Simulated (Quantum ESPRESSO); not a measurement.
# Electric field gradients in Cs₃GaF₆

```yaml
crystal:
  lattice:
    - [0.00000, 4.70181, 4.70181]
    - [4.70181, 0.00000, 4.70181]
    - [4.70181, 4.70181, 0.00000]
  atoms:
    - { symbol: Cs, position: [0.75000, 0.75000, 0.75000] }
    - { symbol: Cs, position: [0.25000, 0.25000, 0.25000] }
    - { symbol: Cs, position: [0.50000, 0.50000, 0.50000] }
    - { symbol: Ga, position: [0.00000, 0.00000, 0.00000] }
    - { symbol: F, position: [0.79707, 0.20293, 0.20293] }
    - { symbol: F, position: [0.20293, 0.79707, 0.79707] }
    - { symbol: F, position: [0.20293, 0.79707, 0.20293] }
    - { symbol: F, position: [0.79707, 0.20293, 0.79707] }
    - { symbol: F, position: [0.20293, 0.20293, 0.79707] }
    - { symbol: F, position: [0.79707, 0.79707, 0.20293] }
```
The cell comes from the Materials Project (a computed structure). It is Cs3GaF6 in Fm-3m; whether this form has been observed was not checked. Stability against distortions was not tested. Forces on the atoms reach 0.31 eV/Å at this level.

Computed: field gradients by PBE PAW (JTH datasets; density from pw.x of a modified build of Quantum ESPRESSO, gradients reconstructed from it by a script), 22.5 Ha, k-mesh 4×4×4 through Γ.

```tsv
site	site symmetry	Vzz (10²¹ V/m²)	η_Q	∣C_Q∣ (MHz)
Cs1 (atoms 1, 2)	-43m	0	–	0 (¹³³Cs)
Cs2 (atom 3)	m-3m	0	–	0 (¹³³Cs)
Ga (atom 4)	m-3m	0	–	0 (⁶⁹Ga)
F (atoms 5, 6, 7, 8, 9, 10)	4mm	7.90	0.00	–
```

Quadrupole moments taken as inputs (sizes, barn, from the tables of PySCF and pymatgen): ¹³³Cs 0.00343, ⁶⁹Ga 0.171.

Principal values are ordered |Vxx| ≤ |Vyy| ≤ |Vzz|, η = (Vxx − Vyy)/Vzz, and C_Q = eQVzz/h is given by its size. Cores are frozen. Against all-electron runs on small test molecules, this scheme's |Vzz| missed by −6 to +4 % (−29 % in KF) on F.
